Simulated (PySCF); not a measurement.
Gas-phase reaction: B(OH)3 + 3 BCl2 ⇌ B + 3 BCl2OH

Method: PySCF energies (xtb for GFN2) plus ideal-gas RRHO corrections (1 bar). † marks an energy on the PBE0/def2-TZVP geometry and frequencies; other levels use their own. MP2 freezes the core. Open shells (unrestricted): BCl2 (multiplicity 2), B (multiplicity 2, electronic degeneracy 6); the rest are closed-shell singlets. GFN2 has no spin-polarisation term. Spin-orbit splitting is ignored; it lowers the true energy and changes the entropy of B. BCl2OH: computed as isolated molecules; such fragments, hydroxides, amides, oligomers or adducts are transient or little studied in the gas. MP2 isn't extrapolated to the basis-set limit; its ΔH°(298 K) is -160.4 kJ in def2-SVP and -164.7 kJ in def2-TZVPP. The harmonic model lacks anharmonicity and excited electronic states, which grow with temperature; levels with a mode under 35 cm⁻¹ are left out. Internal rotation in B(OH)3, BCl2OH is treated as a harmonic vibration of one conformer, which makes the entropy rough.

```csv
level,"ΔE electronic, kJ","ΔH°(298 K), kJ","ΔS°(298 K), J/K","ΔG°(2500 K), kJ"
BLYP/def2-TZVP†,-121,-116,-40,-49
GFN2-xTB,71,72,-31,106
MP2/def2-SVP†,-165,-160,-40,-94
PBE/def2-TZVP†,-110,-105,-40,-39
LDA/def2-TZVP†,-131,-126,-40,-60
ωB97M-V/def2-TZVP†,-188,-184,-40,-117
```
ΔH° is lowest at ωB97M-V/def2-TZVP† and highest at GFN2-xTB. No reference value is set beside these.
